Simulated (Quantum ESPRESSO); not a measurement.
Field gradients of Rb₂TlBiBr₆ from the PAW reconstruction of the field gradient on a scalar-relativistic PBE ground state (a modified build of Quantum ESPRESSO, JTH datasets), 20 Ha, k-mesh 4×4×4 through Γ:

```
BiRb2TlBr6
1.0
    0.00000     6.01789     6.01789
    6.01789     0.00000     6.01789
    6.01789     6.01789     0.00000
Rb Tl Bi Br
2 1 1 6
Direct
  0.75000   0.75000   0.75000
  0.25000   0.25000   0.25000
  0.50000   0.50000   0.50000
  0.00000   0.00000   0.00000
  0.76150   0.23850   0.23850
  0.23850   0.76150   0.76150
  0.23850   0.76150   0.23850
  0.76150   0.23850   0.76150
  0.23850   0.23850   0.76150
  0.76150   0.76150   0.23850
```
The geometry is a computed Materials Project entry, not a measured one. It is Rb2TlBiBr6 in Fm-3m; whether this form has been observed was not checked. Stability against distortions was not tested.

Vzz is the sum of three terms, each taken along its main axis: the smooth valence density, the ions (nucleus and frozen core) with the augmentation charges of all other spheres, and the all-electron minus smooth density in the atom's own sphere. The split hangs on the datasets.  Cores are frozen. Against all-electron runs on small test molecules, this scheme's |Vzz| missed by −5 % on Br.

```tsv
site	smooth valence density	ions and other spheres	own sphere	Vzz (a.u.)
Br (atoms 5, 6, 7, 8, 9, 10)	-0.053	0.118	___	___
```

### Question
What belongs in the gaps?

### Answer

- Br (atoms 5, 6, 7, 8, 9, 10), own sphere: 2.372
- Br (atoms 5, 6, 7, 8, 9, 10), Vzz (a.u.): 2.437
